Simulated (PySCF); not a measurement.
Gas-phase reaction: 3 SiH2Cl = Si2H5 + SiHCl3

Method: PySCF energies plus ideal-gas RRHO corrections (1 bar). † marks an energy on the PBE0/def2-TZVP geometry and frequencies; other levels use their own. CCSD(T) freezes the core. 6-31G* has spherical d functions here. Open shells (unrestricted): SiH2Cl (multiplicity 2), Si2H5 (multiplicity 2); the rest are closed-shell singlets. SiH2Cl, Si2H5: computed as isolated molecules; such fragments, hydroxides, amides, oligomers or adducts are transient or little studied in the gas. CCSD(T) isn't extrapolated to the basis-set limit.

CCSD(T)/def2-SVP† gives ΔH°(298 K) = -334 kJ.

Task: What do HF/6-31G*, HF/def2-TZVP†, PBE/def2-SVP give?

Result: HF/6-31G*: -246 kJ; HF/def2-TZVP†: -246 kJ; PBE/def2-SVP: -327 kJ. For scale, ΔH°(298 K) is -334 kJ at this level, -352 kJ at ωB97M-V/def2-TZVP†, and runs from -370 to -246 kJ over the 20 levels computed.
